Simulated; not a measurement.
## How fast states decay through Li2BrCl

Aim: relax a made-up compound, Li2BrCl, and see how good a tunnel barrier it would be. It is built by putting Br for part of the Cl in the LiCl structure of space group P6_3mc, with the volume rescaled by atomic radii. The parent structure comes from the Materials Project.

Method: LDA DFT, plane waves, PAW files, in the first sound run; inputs show where later runs differ.

Most raw output is cut from this account.

The structure was built from a prototype and need not be the compound's stable phase.

**1. Starting point**

The structure is trigonal, space group P3m1 (No. 156). The conventional cell has a = 4.013 Å, b = 4.013 Å, c = 6.501 Å, α = 90.00°, β = 90.00°, γ = 120.00°. Li has 1 Br at 2.45 Å and 3 Cl at 2.45 Å nearest. Nearest to Li lie 1 Cl at 2.45 Å and 3 Br at 2.45 Å. Nearest to Br lie 4 Li at 2.45 Å. Nearest to Cl lie 4 Li at 2.45 Å. It derives from LiCl. Br for part of the Cl in the LiCl structure of space group P6_3mc. Farther neighbours and most contacts between anions are not listed.

**2. Cell and atoms at rest**

The substituted atoms don't fit the parent's cell, so cell and atoms relax together. A small smearing keeps the run stable in case the gap closes on the way.

The input, input.yaml:

```yaml
crystal:
  lattice:
    - [4.0134533286, 0.0, 0.0]
    - [-2.0067266643, 3.4757525395, 0.0]
    - [0.0, 0.0, 6.5006203045]
  atoms:
    - { symbol: Li, position: [0.6666666667, 0.3333333333, 0.876017] }
    - { symbol: Li, position: [0.3333333333, 0.6666666667, 0.376017] }
    - { symbol: Br, position: [0.6666666667, 0.3333333333, 0.498984] }
    - { symbol: Cl, position: [0.3333333333, 0.6666666667, 0.998984] }
kpoints:
  mp_grid: { grid: [6, 6, 4] }
scf:
  occupations: { method: gaussian, width: 0.03 }
hamiltonian:
  xc: lda
output:
  forces: true
  stress: true
relax:
  f_tol: 0.02
  max_steps: 60
  cell: {}
```

On the command line:

```console
dft run input.yaml --threads 2 --pin off --max-ram 4096MiB --backend cpu --events-out ev --progress --plain --runs-dir out
```

Run time: 5.8 s. Hardware: 2 threads of Intel Xeon Platinum 8259CL at 2.50GHz (Skylake/Cascade Lake), shared host; peak memory 0.43 GiB; 11 s of CPU time.

Step by step:

```tsv
step	energy less that of the first step (eV)	largest force component (eV/Å)	pressure (GPa)	volume (Å³)
1	0.0000	0.3435	-1.71	90.68
2	-0.0675	0.1117	-0.90	86.62
3	-0.0798	0.0826	0.13	83.14
4	-0.0809	0.0179	0.00	83.47
5*	-0.0803	0.0179	0.00	83.47
```

Relaxation steps marked * repeat the geometry before them on a plane-wave basis chosen anew for their cell, so energy and pressure can jump there.

Forces are held to the 6 operations that the run works with; a distortion that breaks them can't arise in this run.

```tsv
conventional cell, symmetrised	before	after	change
a (Å)	4.013	3.915	-2.4 %
b (Å)	4.013	3.915	-2.4 %
c (Å)	6.501	6.287	-3.3 %
volume (Å³/atom)	22.67	20.87	-8.0 %
```

The atoms that moved most (Å, as changes of fractional coordinates times the final cell):

```tsv
atom	dx	dy	dz	length
Li1	0.000	0.000	0.119	0.119
Li2	0.000	0.000	-0.100	0.100
Cl4	0.000	0.000	-0.028	0.028
Br3	0.000	0.000	0.010	0.010
```

Final coordinates:

```xyz
4
Lattice="3.9154 0.0000 0.0000 -1.9577 3.3908 0.0000 0.0000 0.0000 6.2868" Properties=species:S:1:pos:R:3 pbc="T T T"
Li    1.9577    1.1303    5.6261
Li    0.0000    2.2605    2.2635
Br    1.9577    1.1303    3.1470
Cl    0.0000    2.2605    6.2522
```

Numbers from this step:

```
free energy  : -4148.0009 eV
Fermi energy : 3.218 eV
pressure     : -0.001831 GPa
```

The largest force component on a free atom ends at 0.018 eV/Å.

**3. The bulk crystal and its band edges**

The energy window and the wavevectors of the next steps follow from the band edges, so these are searched first, off the mesh as well.

The input, input.yaml:

```yaml
crystal:
  lattice:
    - [3.9153848501, 0.0, 0.0]
    - [-1.9576924251, 3.3908227458, 0.0]
    - [0.0, 0.0, 6.2868287158]
  atoms:
    - { symbol: Li, position: [0.6666666667, 0.3333333333, 0.8949005218] }
    - { symbol: Li, position: [0.3333333333, 0.6666666667, 0.360040396] }
    - { symbol: Br, position: [0.6666666667, 0.3333333333, 0.5005696909] }
    - { symbol: Cl, position: [0.3333333333, 0.6666666667, 0.9944913913] }
kpoints:
  mp_grid: { grid: [8, 8, 4] }
  band_path: { path: [VBM, CBM], npoints: 30 }
scf:
  occupations: { method: fixed }
hamiltonian:
  xc: lda
output:
  eigenvalues: true
  write_potential: true
  write_density: true
  volumetric_format: npy
  elf: true
```

It took 4.4 s on 2 threads; peak memory 0.41 GiB.

This step gave:

```yaml
free_energy: -4148.0010 eV
fermi_energy: 0.7195 eV
gap_on_the_k_mesh: 4.997 eV
gap_on_path: 4.997 eV, by band count; negative where bands overlap
direct_gap_on_path: 4.997 eV
edge_places_on_path: 0, 0 1/A along the path
```

Levels at VBM (eV): -2.84, -1.13, -1.13, -0.31, 0.00, 0.00, 5.00, 7.15.

ELF in the ac plane at fractional y = 0.333, with atoms of Li and Br within 0.2 Å of it. It is the smooth field of the valence electrons, not physical close to the nuclei.

Ten even steps from '_' (0.01) to '@' (0.99), each cell a mean:
```
##########++..__==%%**..__--
**######**==..::%%@@@@==__::
==++**++==::__::%%@@@@==__..
..------::..____--**++..____
____..______________________
____________::--========::..
..________--++##%%%%%%##**==
--..____::++##%%%%@@%%%%%%**
++..____--##%%%%%%####%%%%##
**::__..==##%%##--..::**%%%%
**::__..++%%%%**..____==%%%%
**::__..++%%%%##::__..++%%%%
**::__..==##%%%%**==++%%%%%%
==..____--**%%%%%%%%%%%%%%##
::______..==**####%%%%####++
__________..--++++****++--::
______________..::::::....__
__..::::..__________________
--======--..______________..
++******++--::__________..::
**######**++--__________..==
**########++--__________..==
```
Columns run along a (3.9 Å), rows up along c (6.3 Å). Atoms in or near the plane, at fractional coordinates: Li at (0.67, 0.89), Br at (0.67, 0.50).

Electrostatic potential energy in the ac plane at fractional y = 0.333, with atoms of Li and Br within 0.2 Å of it. With pseudopotentials it is smooth inside the atoms' cores, unlike the true potential.

Ten even steps from '_' (-65 eV) to '@' (7 eV), each cell a mean:
```
@@@@@@@@@@@@@@%%******##@@@@
@@@@@@@@@@@@@@##++==++**%%@@
@@@@@@@@@@@@@@##++==++**%%@@
@@@@@@@@@@@@@@%%##****##@@@@
@@@@@@@@@@@@@@@@%%%%%%@@@@@@
@@@@@@@@@@@@@@@@@@@@@@@@@@@@
@@@@@@@@@@@@@@@@@@@@@@@@@@@@
@@@@@@@@@@@@@@%%%%####%%@@@@
@@@@@@@@@@@@@@**--::--++%%@@
@@@@@@@@@@@@%%--______..**@@
@@@@@@@@@@@@##..________++%%
@@@@@@@@@@@@##::______..**%%
@@@@@@@@@@@@%%++::__..==##@@
@@@@@@@@@@@@@@%%##****%%@@@@
@@@@@@@@@@@@@@@@@@@@@@@@@@@@
@@@@@@@@@@@@@@@@@@@@@@@@@@@@
@@@@@@@@@@@@@@@@@@@@@@@@@@@@
@@@@@@@@@@@@@@@@@@@@@@@@@@@@
@@@@@@@@@@@@@@@@@@@@@@@@@@@@
@@@@@@@@@@@@@@@@@@@@@@@@@@@@
@@@@@@@@@@@@@@@@@@@@@@@@@@@@
@@@@@@@@@@@@@@@@%%%%%%@@@@@@
```
Columns run along a (3.9 Å; values clipped at the 3rd and 97th percentile), rows up along c (6.3 Å). Atoms in or near the plane, at fractional coordinates: Li at (0.67, 0.89), Br at (0.67, 0.50).

Valence density in the ac plane at fractional y = 0.333, with atoms of Li and Br within 0.2 Å of it. It is the smooth field of the valence electrons, not physical close to the nuclei.

Ten steps, logarithmic in the rise over the least value, from '_' (0.0 e/Å³) to '@' (6.5 e/Å³), each cell a mean:
```
::--------::..::++##**--..::
::::----::::..==%%@@@@**....
..::::::......==%%@@@@**....
..........____::++##**--____
______________..::::::..____
____________....::::::::..__
__________..::----==----::..
..______..::--==++++++==--::
..______..::==++******++==--
::..__..::--++**++++++**++==
::..__..::==++**++--==**++==
::..__..::--++**++==++**++==
::..__..::--==**********++==
....____..::--==++++++++==--
..________..::--======--::::
____________....::::::::....
________________......______
____________________________
..........__________________
..::::::::..______________..
::------::::..__________....
::--------::..............::
```
Columns run along a (3.9 Å), rows up along c (6.3 Å). Atoms in or near the plane, at fractional coordinates: Li at (0.67, 0.89), Br at (0.67, 0.50).

The searched edges give 5.00 eV, as on the mesh.

**4. Decaying states in the gap, plane (100), k-mesh 8×4×8**

This step: LDA DFT, plane waves, PAW files; complex bands by layer matching along the plane's normal.

The same crystal is laid in a cell whose first two vectors span the (100) plane (indices of the standard conventional cell, whose axes can be ordered otherwise than in the bulk input). At fixed energy and wavevector in the plane the solver finds all kz, real and complex. A few wavevectors are listed, (0, 0) and (0.5, 0) in units of the plane's reciprocal vectors; the slowest state needn't be among them.

The input, input.yaml:

```yaml
crystal:
  lattice:
    - [3.91538485, 0.0, 0.0]
    - [0.0, 6.286828716, 0.0]
    - [1.957692425, 0.0, 3.390822746]
  atoms:
    - { symbol: Li, position: [0.6666666667, 0.8949005218, 0.6666666667] }
    - { symbol: Li, position: [0.3333333333, 0.360040396, 0.3333333333] }
    - { symbol: Br, position: [0.6666666667, 0.5005696909, 0.6666666667] }
    - { symbol: Cl, position: [0.3333333333, 0.9944913913, 0.3333333333] }
kpoints:
  mp_grid: { grid: [8, 4, 8] }
scf:
  occupations: { method: fixed }
hamiltonian:
  xc: lda
output:
  eigenvalues: true
  transmission:
    leads: [[0, 0]]
    kpoints: [[0.0, 0.0], [0.5, 0.0]]
    e_range: [-1.0, 6.0]
    de: 0.17
```

It took 26 s on 2 threads; peak memory 0.62 GiB; 35 s of CPU time.

This step gave:

| Quantity | Value |
| --- | --- |
| level to which the leads are filled | 2.499 eV from the Fermi level |
| decay constant at the filling level, zone centre | 0.3558 Å⁻¹ |
| decay constant at the filling level, slowest listed point | 0.3558 Å⁻¹ |

K parallel (0, 0); values up to 1.5 1/Å, a degenerate pair printed once or twice; energies at which all values exceed this have no row. The Im kz of the slowest decaying states by energy, zero at the highest filled level on the SCF mesh:

```tsv
energy (eV)	decay 1 (Å⁻¹)	decay 2 (Å⁻¹)	decay 3 (Å⁻¹)	decay 4 (Å⁻¹)
-1.00	0.0801	0.162	0.271	0.565
-0.66	0.290	0.338	0.461	1.29
-0.32	0.362	0.556	1.23	1.45
0.02	0.0487	0.110	0.412	0.584
0.36	0.195	0.416	0.448	0.655
0.70	0.257	0.475	0.530	0.683
1.04	0.296	0.495	0.598	0.703
1.38	0.323	0.508	0.644	0.716
1.72	0.341	0.517	0.676	0.723
2.06	0.351	0.522	0.700	0.725
2.40	0.356	0.523	0.720	0.853
2.91	0.352	0.517	0.724	0.780
3.25	0.342	0.509	0.722	0.741
3.59	0.325	0.498	0.704	0.717
3.93	0.299	0.484	0.667	0.709
4.27	0.260	0.467	0.629	0.696
4.61	0.200	0.446	0.590	0.676
4.95	0.0737	0.423	0.549	0.657
5.29	0.396	0.503	0.636	0.674
5.63	0.365	0.454	0.613	0.654
5.97	0.328	0.399	0.564	0.587
```

K parallel (0.5, 0); values up to 1.5 1/Å, a degenerate pair printed once or twice; energies at which all values exceed this have no row. The Im kz of the slowest decaying states by energy, zero at the highest filled level on the SCF mesh:

```tsv
energy (eV)	decay 1 (Å⁻¹)	decay 2 (Å⁻¹)	decay 3 (Å⁻¹)	decay 4 (Å⁻¹)
-1.00	0.0647	0.196	0.452	-
-0.66	0.466	0.500	-	-
-0.49	0.0517	0.519	0.543	-
-0.15	0.263	0.549	0.632	-
0.02	0.308	0.561	0.661	-
0.19	0.343	0.571	0.683	-
0.36	0.370	0.579	0.701	-
0.70	0.411	0.591	0.726	-
0.87	0.426	0.595	0.735	-
1.21	0.449	0.601	0.747	-
1.55	0.465	0.603	0.752	-
1.72	0.470	0.603	0.753	-
2.06	0.477	0.600	0.751	-
2.40	0.480	0.595	0.746	-
2.57	0.480	0.591	0.741	-
2.91	0.477	0.582	0.731	1.49
3.25	0.470	0.570	0.716	1.46
3.42	0.466	0.563	0.708	1.44
3.76	0.455	0.548	0.689	1.41
4.10	0.440	0.529	0.667	1.37
4.27	0.432	0.519	0.655	1.36
4.61	0.412	0.496	0.627	1.32
4.78	0.401	0.483	0.612	1.30
5.12	0.375	0.453	0.578	1.26
5.46	0.344	0.418	0.538	1.22
5.63	0.326	0.397	0.515	1.20
5.97	0.284	0.348	0.461	1.16
```

At the listed wavevectors the last open channel is at -0.15 eV and the next at +5.12 eV on the grid. At +2.57 eV, the grid energy nearest the filling level (the middle of the gap on the SCF mesh), the slowest state at the listed wavevectors decays with κ = 0.356 Å⁻¹, its amplitude falling by e over 2.8 Å. Through 1 nm of this crystal that state's transmission falls by exp(−2 × 0.356 Å⁻¹ × 10 Å) = 8.1e-4.

**5. Decay over the two-dimensional zone**

The listed points could miss the slowest state, so one energy near mid-gap is solved on a mesh of 10×4.

Edit input.yaml of step 4 so:

```diff
@@ -18,6 +18,2 @@
   eigenvalues: true
-  transmission:
-    leads: [[0, 0]]
-    kpoints: [[0.0, 0.0], [0.5, 0.0]]
-    e_range: [-1.0, 6.0]
-    de: 0.17
+  transmission: { leads: [[0, 0]], kmesh: [10, 4], e_range: [2.5, 2.51], de: 0.05 }
```

The job ended after 13 s (2 threads; peak memory 0.65 GiB).

Numbers from this step:

| Quantity | Value |
| --- | --- |
| least decay constant on the mesh | 0.3559 Å⁻¹ |

Slowest decay constant (1/Å; 0 where a channel is open) over k1 and k2. At 2.5000 eV from the Fermi level.

Values, 4 rows by 10 columns:
```
0.475 0.477 0.489 0.508 0.451 0.387 0.451 0.508 0.489 0.477
0.480 0.484 0.496 0.511 0.409 0.356 0.409 0.511 0.496 0.484
0.475 0.477 0.489 0.508 0.451 0.387 0.451 0.508 0.489 0.477
0.473 0.479 0.493 0.510 0.484 0.406 0.484 0.510 0.493 0.479
```
Columns: k1 (b1) from -0.5 to 0.4; rows upwards: k2 (b2) from -0.5 to 0.25.

The least value on the mesh is 0.356 Å⁻¹ at +2.50 eV. At that energy the listed points give about 0.356 Å⁻¹ by interpolation, so the mesh holds no clearly slower state.

**6. Decaying states in the gap, plane (101), k-mesh 8×8×8**

The same for the (101) plane, at (0, 0) and (0.5, 0), to see how the decay depends on direction.

The input, input.yaml:

```yaml
crystal:
  lattice:
    - [7.406379266, 0.0, 0.0]
    - [1.034934748, 3.776128784, 0.0]
    - [2.069869497, 1.462592965, 2.984409591]
  atoms:
    - { symbol: Li, position: [0.1050994782, 0.6666666667, 0.5615671885] }
    - { symbol: Li, position: [0.639959604, 0.3333333333, 0.6933737293] }
    - { symbol: Br, position: [0.4994303091, 0.6666666667, 0.1672363576] }
    - { symbol: Cl, position: [0.0055086087, 0.3333333333, 0.3278247246] }
kpoints:
  mp_grid: { grid: [8, 8, 8] }
scf:
  occupations: { method: fixed }
hamiltonian:
  xc: lda
output:
  eigenvalues: true
  transmission:
    leads: [[0, 0]]
    kpoints: [[0.0, 0.0], [0.5, 0.0]]
    e_range: [-1.0, 6.0]
    de: 0.14
```

Elapsed: 37 s, on 2 threads; peak memory 0.69 GiB; 56 s of CPU time.

Numbers from this step:

```
decay constant at the filling level, zone centre          : 0.3704 Å⁻¹
decay constant at the filling level, slowest listed point : 0.3704 Å⁻¹
```

K parallel (0, 0); values up to 1.5 1/Å, a degenerate pair printed once or twice; energies at which all values exceed this have no row. Im kz of the slowest decaying states against energy, zero at the highest filled level on the SCF mesh:

```tsv
energy (eV)	decay 1 (Å⁻¹)	decay 2 (Å⁻¹)	decay 3 (Å⁻¹)	decay 4 (Å⁻¹)
-1.000	0.187	0.253	0.311	0.430
-0.440	0.344	0.423	0.575	1.16
-0.020	0.305	0.434	0.548	0.643
0.540	0.253	0.445	0.504	0.626
0.960	0.311	0.495	0.538	0.705
1.520	0.352	0.536	0.570	0.770
1.940	0.367	0.553	0.588	0.801
2.500	0.370	0.564	0.607	0.814
3.060	0.358	0.563	0.637	0.712
3.480	0.337	0.555	0.643	0.838
4.040	0.290	0.536	0.594	0.832
4.460	0.230	0.514	0.549	0.820
5.020	0.474	0.476	0.762	0.811
5.440	0.397	0.439	0.720	0.797
6.000	0.196	0.375	0.665	0.711
```

[end of part 1 of 2]

[Logs are printed without paths, hosts, clocks, repeated set-up lines and the standing remarks that a program may print on its own settings, such as how far it seeks lower states.]

[Hosts, paths, dates, database ids (printed as entryN), source tags and the programs' standing remarks are cut or masked in the printed files.]
